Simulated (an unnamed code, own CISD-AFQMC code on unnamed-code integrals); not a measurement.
HBClS, SMILES `S[B-]Cl` (lower singlet; H–S–B–Cl torsion 180°) (charge -1, multiplicity 1). This singlet lies 1.05 eV below the relaxed triplet at the level composite: frozen-core CCSD(T) with HF/aug-cc-pVQZ and the correlation energy extrapolated as X^-3 from aug-cc-pVTZ and aug-cc-pVQZ, plus phaseless AFQMC minus CCSD(T) in aug-cc-pVDZ // B3LYP-D3(BJ)/def2-TZVPD (unnamed code), with a statistical error of ±0.02 eV.

Z-matrix (Å, degrees):
```
B
S 1 1.8928
H 2 1.3425 1 96.28
Cl 1 1.9139 2 101.85 3 179.97
```
Charge -1, spin multiplicity 1.

Frozen-core energies in aug-cc-pVDZ from the unnamed code at a geometry from B3LYP-D3(BJ)/def2-TZVPD; the HF reference has <S^2> = 0.00 (restricted, and unstable towards unrestricted orbitals) and the T1 diagnostic is 0.017.

```csv
level,energy (Ha),difference from CCSDT(Q) (mHa)
HF,-882.32321,438.80
MP2,-882.70628,55.72
CCSD,-882.74285,19.15
CCSD(T),-882.75948,2.53
CCSDT,-882.76071,1.30
"phaseless AFQMC, CISD trial (own CISD-AFQMC code on the unnamed code integrals; ±0.40 mHa)",-882.76124,0.77
CCSDT(Q),-882.76200,0.00
```
